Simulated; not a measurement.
# Convergence study of the plane-wave cutoff for RbSrCO₃F (P3m1, 7 atoms in the cell)

```yaml
crystal:
  lattice:
    - [5.39096, 0.00000, 0.00000]
    - [-2.69548, 4.66871, 0.00000]
    - [0.00000, 0.00000, 4.87987]
  atoms:
    - { symbol: Rb, position: [0.66667, 0.33333, 0.01025] }
    - { symbol: Sr, position: [0.00000, 0.00000, 0.50000] }
    - { symbol: C, position: [0.33333, 0.66667, 0.50000] }
    - { symbol: O, position: [0.47335, 0.94670, 0.50000] }
    - { symbol: O, position: [0.47335, 0.52665, 0.50000] }
    - { symbol: O, position: [0.05330, 0.52665, 0.50000] }
    - { symbol: F, position: [0.00000, 0.00000, 0.00000] }
```

Method: PBEsol, default PAW files made with PBE (plane waves).

Base settings: basis.ecutwfc = 420 eV; kpoints.mp_grid.grid = 5 5 5; hamiltonian.xc = pbesol; hamiltonian.pseudopotentials = {kind: paw} (the program's default PAW files); scf.occupations.method = fermi_dirac; scf.occupations.width = 0.02 eV.

The second cell is the first with its lattice scaled by 0.98.

The mesh stays at the base's, so the ladder's end is converged at best in this setting alone.

The first pressure column holds the program's estimate of the finite-basis (Pulay) stress, which hides part of the cutoff error; the other is without it.

Only quantities that move along the ladder and can be compared are tabulated.

The count of work is k-points × plane waves × bands × iterations; it is no time. 

The starting cell comes from a database of computed structures (which also holds hypothetical and non-ambient phases and stackings), without a prior relaxation at this level. Its lattice was rescaled by up to half a per cent. One atom was moved a little off its site on purpose. In the base run, with a pressure of about -4 GPa the cell is away from its equilibrium volume at this level.

| basis.ecutwfc | free energy less the last step's (meV/atom) | energy of the compressed cell less the first (meV/atom) | pressure (GPa) | pressure without the Pulay estimate (GPa) | largest difference of a force vector from the last step's (eV/Å) | count of work / last |
|---|---|---|---|---|---|---|
| 145 eV | 15682.05 | -52.38 | -10.76 | -293.34 | 0.711 | 0.061 |
| 170 eV | 9195.78 | 3.04 | -7.98 | -216.36 | 1.155 | 0.078 |
| 190 eV | 5858.12 | 10.37 | -4.79 | -161.98 | 0.824 | 0.091 |
| 210 eV | 3675.93 | -28.84 | -4.69 | -117.98 | 0.235 | 0.11 |
| 230 eV | 2239.05 | -21.88 | -4.02 | -83.06 | 0.261 | 0.12 |
| 250 eV | 1338.96 | -4.72 | -3.45 | -57.34 | 0.508 | 0.13 |
| 295 eV | 375.58 | -6.11 | -3.20 | -23.41 | 0.446 | 0.16 |
| 335 eV | 105.87 | -9.12 | -3.69 | -10.85 | 0.149 | 0.19 |
| 380 eV | 21.85 | -10.29 | -3.90 | -5.76 | 0.023 | 0.24 |
| 420 eV | 4.95 | -10.61 | -3.91 | -4.37 | 0.005 | 0.27 |
| 460 eV | 1.61 | -10.55 | -3.91 | -3.99 | 0.004 | 0.31 |
| 505 eV | 1.15 | -10.56 | -3.91 | -3.92 | 0.003 | 0.36 |
| 565 eV | 0.92 | -10.59 | -3.92 | -3.93 | 0.002 | 0.42 |
| 630 eV | 0.67 | -10.61 | -3.92 | -3.93 | 0.000 | 0.49 |
| 735 eV | 0.51 | -10.62 | -3.92 | -3.93 | 0.000 | 0.62 |
| 840 eV | 0.27 | -10.62 | -3.92 | -3.93 | 0.000 | 0.76 |
| 1010 eV | 0.00 | -10.62 | -3.92 | -3.92 | 0.000 | 1.0 |

Coarsest basis.ecutwfc that holds the pressure within 0.05 GPa of the last step, with all finer ones: 380 eV, at 0.24 of the last step's count of work; the step before is off by 0.23 GPa.

Coarsest basis.ecutwfc that holds the energy of the compressed cell less the first within 0.2 meV/atom of the last step, with all finer ones: 420 eV, at 0.27 of the last step's count of work; the step before is off by 0.33 meV/atom.

Coarsest basis.ecutwfc that holds the pressure without the Pulay estimate within 0.1 GPa of the last step, with all finer ones: 460 eV, at 0.31 of the last step's count of work; the step before is off by 0.44 GPa.

The energy difference between the two cells stays within 1 meV/atom of the last step's from 380 eV on, the total only from 565 eV on: much of the error is common to both cells and cancels.

At the lowest cutoff the pressure without the Pulay estimate lies 289 GPa under the last step's, the usual sign of Pulay stress in an incomplete plane-wave basis.

Keys are those of the program.
